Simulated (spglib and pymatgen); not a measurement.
Data:

```
CELL_PARAMETERS angstrom
     11.92736    -2.78681     0.00000
     11.92736     2.78681     0.00000
     -7.33432     0.00000    12.53556
ATOMIC_POSITIONS crystal
  K  0.34710 0.26730 0.40530
  K  0.65290 0.73270 0.59470
  K  0.73270 0.65290 0.09470
  K  0.26730 0.34710 0.90530
  K  0.00000 0.00000 0.50000
  K  0.00000 0.00000 0.00000
  Nb 0.40810 0.84250 0.27930
  Nb 0.59190 0.15750 0.72070
  Nb 0.15750 0.59190 0.22070
  Nb 0.84250 0.40810 0.77930
  Cu 0.90450 0.33950 0.28010
  Cu 0.09550 0.66050 0.71990
  Cu 0.66050 0.09550 0.21990
  Cu 0.33950 0.90450 0.78010
  Cu 0.72130 0.27870 0.75000
  Cu 0.27870 0.72130 0.25000
  S  0.12630 0.18570 0.68660
  S  0.87370 0.81430 0.31340
  S  0.81430 0.87370 0.81340
  S  0.18570 0.12630 0.18660
  S  0.25890 0.32390 0.61010
  S  0.74110 0.67610 0.38990
  S  0.67610 0.74110 0.88990
  S  0.32390 0.25890 0.11010
  S  0.55920 0.51780 0.16150
  S  0.44080 0.48220 0.83850
  S  0.48220 0.44080 0.33850
  S  0.51780 0.55920 0.66150
  S  0.04350 0.13550 0.87110
  S  0.95650 0.86450 0.12890
  S  0.86450 0.95650 0.62890
  S  0.13550 0.04350 0.37110
```

### Question
Determine the space group and list the independent atoms.

### Answer
Monoclinic, point group 2/m, Pearson symbol mS64; the primitive cell holds 32 atoms. Sites, in one of the equivalent choices of origin:

Space group C2/c (No. 15); a = 23.8547 Å, b = 5.5736 Å, c = 14.5235 Å, α = γ = 90.00°, β = 120.33°

```json
[
 {"atom": "K", "site": "8f", "symmetry": "1", "x": "0.1928", "y": "0.4601", "z": "0.0947"},
 {"atom": "K", "site": "4a", "symmetry": "-1", "x": "0.0000", "y": "0.0000", "z": "0.0000"},
 {"atom": "Nb", "site": "8f", "symmetry": "1", "x": "0.3747", "y": "0.2172", "z": "0.2207"},
 {"atom": "Cu", "site": "8f", "symmetry": "1", "x": "0.1220", "y": "0.2175", "z": "0.2801"},
 {"atom": "Cu", "site": "4e", "symmetry": "2", "x": "0.0000", "y": "0.7213", "z": "0.2500"},
 {"atom": "S", "site": "8f", "symmetry": "1", "x": "0.1560", "y": "0.0297", "z": "0.6866"},
 {"atom": "S", "site": "8f", "symmetry": "1", "x": "0.2914", "y": "0.0325", "z": "0.6101"},
 {"atom": "S", "site": "8f", "symmetry": "1", "x": "0.0385", "y": "0.4793", "z": "0.1615"},
 {"atom": "S", "site": "8f", "symmetry": "1", "x": "0.4105", "y": "0.4540", "z": "0.1289"}
]
```

The structure is the DFT-relaxed one (GGA, GGA+U or r2SCAN) of Materials Project entry mp-581419. By spglib and pymatgen, symprec 0.01 Å.
